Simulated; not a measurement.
**Input and output of a self-consistent single point for a (110) slab of Ta (cut from a parent of space group no. 229; 6 atoms in the cell)**

Level of theory: PBEsol, PAW files made with PBE (plane waves).

This input was run:

Input for the program:
```yaml
# Ta
crystal:
  lattice:
    - [3.391614, 0.000000, 0.000000]
    - [0.000000, 4.796466, 0.000000]
    - [0.000000, 0.000000, 16.680800]
  atoms:
    - { symbol: Ta, position_ang: [0.000000, 3.597349, 6.000000] }
    - { symbol: Ta, position_ang: [1.695807, 1.199116, 6.000000] }
    - { symbol: Ta, position_ang: [0.000000, 1.199116, 8.340400] }
    - { symbol: Ta, position_ang: [1.695807, 3.597349, 8.340400] }
    - { symbol: Ta, position_ang: [0.000000, 3.597349, 10.680800] }
    - { symbol: Ta, position_ang: [1.695807, 1.199116, 10.680800] }
basis:
  ecutwfc: 420.0 eV
kpoints:
  mp_grid: { grid: [8, 6, 1] }
hamiltonian:
  xc: pbesol
  pseudopotentials: { paw: { folder: ./paw }, kind: paw }
efield:
  axis: 3
  dipole_correction: true
scf:
  occupations: { method: gaussian, width: 0.1 eV }
output:
  forces: true
  eigenvalues: true
```

Log, with long lists cut:

```
WARN dft: RAYON_NUM_THREADS=1 ignored (pool sized by the plan → 1); use --threads N
Pseudopotentials: kind: paw
Pseudopotential: Ta, paw, valence charge 13
Crystal: 6 atoms, lattice volume = 271.359 Å³
Basis set: ecut = 420 eV, 5301 PW (Γ), exchange–correlation on 48×72×240 points (8 copies of the dense FFT grid, shifted against one another)
Bands: 47, of which v1, the nominal top of the filled ones, is band 39 counted from 1 (38 counted from 0)
Symmetry: 8 space group operations
k-points: 20 of 48
PAW frozen core: Ta, regenerated for the run's functional, and the local potential with it
Initial density: superposition of atomic densities (neutral atoms: chi_scale 0, normalization atom)
Initial wavefunctions: pseudopotential atomic-orbital guess
Eigensolver: davidson
Functional: x = pbesol(κ = 0.804, μ = 0.12345679012345678), c = pbesol(β = 0.046)
SCF iter   1: F=—  HF=-58842.773871 eV  |F-HF|=—  |Δ(HF+E_count)|=         —  Δρ=4.23e-2  dr2=3.97e1  ethr=3.10e-3  p=0.000 e·Å  D=1.38e-13 V/Å  ΔV_dip=-0.00 eV  dr2_dipole=1.25e-7  V_vac-E_F(+/−)=6.96/6.96 eV  ⟨swp⟩=9.3  Hψ=4563  notcnv=0
all-band conjugate gradients solve this SCF's bands
efield: sawtooth ramp at fractional position 0.9500 (placed from the atoms, in the widest stretch of the axis that holds none …
preconditioner: auto → LDOS
SCF iter   2: F=—  HF=-58838.938978 eV  |F-HF|=—  |Δ(HF+E_count)|=    3.83e0  Δρ=2.36e-2  dr2=6.17e0  ethr=3.10e-3  p=-0.000 e·Å  D=-1.98e-5 V/Å  ΔV_dip=0.00 eV  dr2_dipole=8.60e-7  V_vac-E_F(+/−)=4.69/4.69 eV  ⟨swp⟩=4.3  Hψ=2270  notcnv=0  defer=37
SCF iter   3: F=—  HF=-58838.441282 eV  |F-HF|=—  |Δ(HF+E_count)|=   4.98e-1  Δρ=5.36e-3  dr2=5.85e-1  ethr=3.10e-3  p=-0.000 e·Å  D=-2.33e-5 V/Å  ΔV_dip=0.00 eV  dr2_dipole=1.38e-7  V_vac-E_F(+/−)=5.22/5.22 eV  ⟨swp⟩=3.2  Hψ=1889  notcnv=0  defer=37
SCF iter   4: F=—  HF=-58838.388926 eV  |F-HF|=—  |Δ(HF+E_count)|=   5.24e-2  Δρ=1.41e-3  dr2=7.35e-3  ethr=7.50e-4  p=-0.000 e·Å  D=-4.94e-6 V/Å  ΔV_dip=0.00 eV  dr2_dipole=9.15e-11  V_vac-E_F(+/−)=4.95/4.95 eV  ⟨swp⟩=2.5  Hψ=1366  notcnv=0  defer=33
SCF iter   5: F=—  HF=-58838.386755 eV  |F-HF|=—  |Δ(HF+E_count)|=   2.17e-3  Δρ=5.10e-4  dr2=2.14e-3  ethr=9.42e-6  p=-0.000 e·Å  D=-2.73e-6 V/Å  ΔV_dip=0.00 eV  dr2_dipole=1.56e-10  V_vac-E_F(+/−)=4.89/4.89 eV  ⟨swp⟩=3.0  Hψ=1633  notcnv=0  defer=33
SCF iter   6: F=—  HF=-58838.386790 eV  |F-HF|=—  |Δ(HF+E_count)|=   3.45e-5  Δρ=1.58e-4  dr2=1.07e-4  ethr=2.75e-6  p=-0.000 e·Å  D=-1.09e-6 V/Å  ΔV_dip=0.00 eV  dr2_dipole=9.25e-11  V_vac-E_F(+/−)=4.87/4.87 eV  ⟨swp⟩=2.0  Hψ=1123  notcnv=0  defer=33
SCF iter   7: F=—  HF=-58838.386781 eV  |F-HF|=—  |Δ(HF+E_count)|=   9.35e-6  Δρ=3.45e-5  dr2=6.06e-6  ethr=1.37e-7  p=-0.000 e·Å  D=-1.13e-6 V/Å  ΔV_dip=0.00 eV  dr2_dipole=2.82e-11  V_vac-E_F(+/−)=4.86/4.86 eV  ⟨swp⟩=2.6  Hψ=1533  notcnv=0  defer=33
SCF iter   8: F=—  HF=-58838.386847 eV  |F-HF|=—  |Δ(HF+E_count)|=   6.64e-5  Δρ=7.89e-6  dr2=6.05e-7  ethr=7.77e-9  p=0.000 e·Å  D=3.00e-7 V/Å  ΔV_dip=-0.00 eV  dr2_dipole=2.66e-11  V_vac-E_F(+/−)=4.85/4.85 eV  ⟨swp⟩=2.4  Hψ=1338  notcnv=0  defer=33
SCF iter   9: F=-58838.386847 eV  HF=-58838.386847 eV  |F-HF|=1.55e-8  |Δ(HF+E_count)|=   1.48e-7  Δρ=1.75e-6  dr2=1.22e-8  ethr=1.28e-10  p=-0.000 e·Å  D=-3.98e-7 V/Å  ΔV_dip=0.00 eV  dr2_dipole=1.74e-11  V_vac-E_F(+/−)=4.85/4.85 eV  ⟨swp⟩=18.0  [...]
the search or the solves at the SCF's close seem to have found levels that the self-consistency loop had missed (the run counts 1) …
WARN: efield: at this solve's end the planar-averaged density reaches 1.12e-4 e/Å³ inside the ramp window [0.8901, 0.1099] (bound 1e-5 e/Å³) …
SCF 1 converged in 9 iterations: F = -58838.386847 eV  dr2 = 1.22e-8
SCF converged after 9 iterations
Free energy (F): -58838.386847 eV
Harris-Foulkes:  -58838.386847 eV  (|F-HF|=1.55e-8)
Internal energy: -58838.340226 eV  (E = F + TS)
E sigma→0 (E₀):  -58838.363537 eV
Entropy (-TS):   -0.046621 eV (-7.770 meV/atom)
Fermi energy:    4.722356 eV
Dipole field:    D = 0.000004 V/Å  (p = 0.000007 e·Å, saw-weighted, corrected)
Work function:   Φ+ = withheld (plateau slope 1.0e-2 eV/Å)   Φ− = withheld (plateau slope 1.0e-2 eV/Å)
Levels:          The Fermi level and band energies are counted from a zero that moves with the ramp; work functions are not
Vacuum region:   at the solve's end the planar-averaged density reaches 1.12e-4 e/Å³ inside the ramp window [0.8901, 0.1099] (bound 1e-5 e/Å³)
--- Per-component energies (eV) ---
  E_band       = -1723.928712
  E_kinetic    = 2334.952720
  E_local      = -36629.233771  (includes V_loc(G=0)·N_el)
  E_nonlocal   = -53.295180
  E_hartree    = 17316.815129
  E_xc         = -1898.615818
  E_vxc        = -1382.318880  (∫ρ·V_xc dr)
  E_paw        = -49085.786119  (= ΣΔE_a)
  E_vpaw       = -627.646817  (= ΣTr[D̂ρ^β])
  E_aug_tail   = 0.000578  (compensation charges beyond the density's cutoff)
  E_efield     = 0.000000  (sawtooth field / dipole correction)
  E_vefield    = 0.000000  (∫n·V_field dr)
  E_ewald      = 9175.539956
  E_core_change = 1.282277  (= ΣΔE_core)
  E_smearing   = -0.046621  (= −TS)
  E_closure    = 0.000000  (closes the sum)
  Σ components = -58838.386847   (vs F -58838.386847, Δ=0.00e0)
--- Forces (eV/Å), atoms counted from 1 ---
  atom   1  Ta     0.00000000     0.00000000     1.12473982
  atom   2  Ta     0.00000000     0.00000000     1.12473982
  atom   3  Ta    -0.00000000     0.00000000     0.00002483
  atom   4  Ta    -0.00000000     0.00000000     0.00002483
  atom   5  Ta    -0.00000000     0.00000000    -1.12476917
  atom   6  Ta     0.00000000     0.00000000    -1.12476917
  max |Σ_I F_I| component: 9.04e-6 eV/Å
--- Band table (eV; the first three rows and the last of 20) ---
  k-point 0: bands = ["-62.9593", "-62.9556", "-62.8873", "-62.8852", "-62.6351", "-62.5653", "-29.7507", "-29.7387", "-29.7030", "-29.5284", "-29.5202", "-29.4748", "-29.4556", "-29.4171", "-29.3965", "-29.1442", "-29.0989", "-29.0642", "-28.9348", [...]
  k-point 1: bands = ["-62.9545", "-62.9509", "-62.8921", "-62.8899", "-62.6305", "-62.5700", "-29.7245", "-29.6977", "-29.6573", "-29.5327", "-29.5212", "-29.4533", "-29.4385", "-29.3964", "-29.3777", "-29.1670", "-29.1209", "-29.0441", "-29.0009", [...]
  k-point 2: bands = ["-62.9413", "-62.9381", "-62.9053", "-62.9029", "-62.6178", "-62.5828", "-29.6858", "-29.5871", "-29.5532", "-29.5107", "-29.5016", "-29.4439", "-29.3941", "-29.3394", "-29.2699", "-29.2288", "-29.1804", "-29.1451", "-29.1393", [...]
  k-point 19: bands = ["-62.9155", "-62.9155", "-62.9155", "-62.9155", "-62.5982", "-62.5982", "-29.7603", "-29.7603", "-29.6783", "-29.6783", "-29.6780", "-29.6780", "-29.4485", "-29.4485", "-29.2278", "-29.2278", "-29.1286", "-29.1286", [...]
```

The run converged in 9 iterations.

The starting cell comes from a database of computed structures (which also holds hypothetical and non-ambient phases and stackings), without a prior relaxation at this level. The slab is cut from that crystal, and its faces are unrelaxed. Its lattice was rescaled in the plane by a random factor within 2.5 % of one. Spin-orbit coupling is off. Spin polarisation is off. Forces in this geometry exceed 1 eV/Å.
